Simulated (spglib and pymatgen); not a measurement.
## Ni(BW)2: a form to analyse

Space group Immm (No. 71); a = 3.192 Å, b = 4.547 Å, c = 7.066 Å, α = 90.00°, β = 90.00°, γ = 90.00°

```
atom  site  symmetry       x       y       z
----  ----  --------  ------  ------  ------
Ni      2a       mmm  0.0000  0.0000  0.0000
B       4h       m2m  0.0000  0.2038  0.5000
W       4j       mm2  0.0000  0.5000  0.2006
```

Question: List the strongest reflections for Cu Kα radiation (λ = 1.54184 Å).

Answer: Simulated powder pattern, Cu Kα, λ = 1.54184 Å (kinematic, ideal powder, no thermal factors, no anomalous dispersion; the 30 strongest lines at most, above 1 %, up to 2θ = 90°):

```json
[
 {"2θ (°)": "23.26", "I/Imax (%)": "4.6", "hkl": "(011)"},
 {"2θ (°)": "25.21", "I/Imax (%)": "34", "hkl": "(002)"},
 {"2θ (°)": "30.73", "I/Imax (%)": "23", "hkl": "(101)"},
 {"2θ (°)": "34.32", "I/Imax (%)": "60", "hkl": "(110)"},
 {"2θ (°)": "39.64", "I/Imax (%)": "41", "hkl": "(020)"},
 {"2θ (°)": "43.06", "I/Imax (%)": "100", "hkl": "(112)"},
 {"2θ (°)": "43.26", "I/Imax (%)": "46", "hkl": "(013)"},
 {"2θ (°)": "47.56", "I/Imax (%)": "17", "hkl": "(022)"},
 {"2θ (°)": "48.00", "I/Imax (%)": "16", "hkl": "(103)"},
 {"2θ (°)": "50.98", "I/Imax (%)": "16", "hkl": "(121)"},
 {"2θ (°)": "51.75", "I/Imax (%)": "4.2", "hkl": "(004)"},
 {"2θ (°)": "57.76", "I/Imax (%)": "16", "hkl": "(200)"},
 {"2θ (°)": "63.95", "I/Imax (%)": "12", "hkl": "(123)"},
 {"2θ (°)": "64.01", "I/Imax (%)": "6.0", "hkl": "(202)"},
 {"2θ (°)": "67.10", "I/Imax (%)": "2.9", "hkl": "(024)"},
 {"2θ (°)": "68.53", "I/Imax (%)": "9.8", "hkl": "(130)"},
 {"2θ (°)": "69.67", "I/Imax (%)": "9.0", "hkl": "(015)"},
 {"2θ (°)": "72.33", "I/Imax (%)": "14", "hkl": "(220)"},
 {"2θ (°)": "73.25", "I/Imax (%)": "14", "hkl": "(105)"},
 {"2θ (°)": "74.29", "I/Imax (%)": "19", "hkl": "(132)"},
 {"2θ (°)": "74.43", "I/Imax (%)": "10", "hkl": "(033)"},
 {"2θ (°)": "74.83", "I/Imax (%)": "19", "hkl": "(213)"},
 {"2θ (°)": "77.98", "I/Imax (%)": "8.6", "hkl": "(222)"},
 {"2θ (°)": "81.23", "I/Imax (%)": "2.2", "hkl": "(204)"},
 {"2θ (°)": "85.39", "I/Imax (%)": "5.1", "hkl": "(040)"},
 {"2θ (°)": "86.66", "I/Imax (%)": "20", "hkl": "(125)"}
]
```

Structure: Materials Project mp-1070761, relaxed with DFT. By spglib and pymatgen, symprec 0.01 Å.
